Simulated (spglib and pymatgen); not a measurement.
Space group Fm-3m (No. 225); a = 5.8991 Å, b = 5.8991 Å, c = 5.8991 Å, α = 90.00°, β = 90.00°, γ = 90.00°

| atom | site | symmetry | x | y | z |
|---|---|---|---|---|---|
| Al | 8c | -43m | 0.2500 | 0.2500 | 0.2500 |
| Pd | 4a | m-3m | 0.0000 | 0.0000 | 0.0000 |

In the conventional cell, repeated periodically, the Al atom at (0.2500, 0.2500, 0.2500) of the first cell is replaced by Sc; no atom relaxes.

Task: Give the symmetry of the changed crystal and its independent sites.

Result: Cubic, point group -43m (order 24, from 48), Pearson symbol cP12. Geometry alone; nothing is said of energy. Sites in one of the equivalent settings:

Space group P-43m (No. 215); a = b = c = 5.899 Å, α = β = γ = 90.00°

| atom | site | symmetry | x | y | z |
|---|---|---|---|---|---|
| Al | 3c | -42.m | 0.0000 | 0.5000 | 0.5000 |
| Al | 3d | -42.m | 0.0000 | 0.0000 | 0.5000 |
| Pd | 4e | .3m | 0.7500 | 0.7500 | 0.7500 |
| Sc | 1a | -43m | 0.0000 | 0.0000 | 0.0000 |
| Al | 1b | -43m | 0.5000 | 0.5000 | 0.5000 |

Coordinates from mp-16522 of the Materials Project (computed, not measured). By spglib and pymatgen, symprec 0.01 Å.
